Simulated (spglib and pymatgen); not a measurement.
# LiH$_{2}$N structure problem

```
LiH2N
1.0
   -2.46791     2.46791     5.09896
    2.46791    -2.46791     5.09896
    2.46791     2.46791    -5.09896
Li H N
4 8 4
Direct
  0.25000   0.75000   0.50000
  0.49337   0.99337   0.50000
  0.00663   0.50663   0.50000
  0.00000   0.00000   0.00000
  0.21056   0.45933   0.91777
  0.54067   0.45844   0.75123
  0.54156   0.29279   0.08223
  0.70721   0.78944   0.24877
  0.92047   0.57726   0.88299
  0.42274   0.30573   0.34321
  0.69427   0.03748   0.11701
  0.96252   0.07953   0.65679
  0.63866   0.11526   0.98506
  0.88474   0.86980   0.52340
  0.13020   0.65360   0.01494
  0.34640   0.36134   0.47660
```

### Question
Compute the reciprocal basis b1, b2, b3 (a_i·b_j = 2π δ_ij).

### Answer
rows in 1/Å:
```
0.0000  1.2730  0.6161
1.2730  0.0000  0.6161
1.2730  1.2730  0.0000
```

Zone volume 1.997 Å⁻³.

### Question
How many irreducible k-points remain of a Γ-centred 7×7×7 mesh, with time reversal?

### Answer
52 of 343.

Structure: Materials Project mp-23702, relaxed with DFT. Worked out with spglib and pymatgen to 0.01 Å.
